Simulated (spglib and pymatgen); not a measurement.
## Sr2CoClO3: one structure

```
Sr2CoClO3
1.0
    3.87954     0.00000     0.00000
    0.00000     3.87954     0.00000
    0.00000     0.00000    14.96025
Sr Co Cl O
4 2 2 6
Direct
  0.00000   0.50000   0.09217
  0.50000   0.00000   0.90783
  0.00000   0.50000   0.33823
  0.50000   0.00000   0.66177
  0.50000   0.00000   0.20735
  0.00000   0.50000   0.79265
  0.50000   0.00000   0.42055
  0.00000   0.50000   0.57945
  0.00000   0.50000   0.92651
  0.50000   0.00000   0.07349
  0.50000   0.50000   0.77332
  0.00000   0.00000   0.77332
  0.00000   0.00000   0.22668
  0.50000   0.50000   0.22668
```

### Question
Give the reciprocal lattice vectors (with 2π) and the volume of the Brillouin zone.

### Answer
rows in 1/Å:
```
1.6196  0.0000  0.0000
0.0000  1.6196  0.0000
0.0000  0.0000  0.4200
```

Zone volume 1.102 Å⁻³.

### Question
Reduce the Γ-centred 12×12×4 Monkhorst–Pack mesh by symmetry and time reversal: how many points are left?

### Answer
84 of 576.

The structure is the DFT-relaxed one (GGA, GGA+U or r2SCAN) of Materials Project entry mp-23115. Worked out with spglib and pymatgen to 0.01 Å.
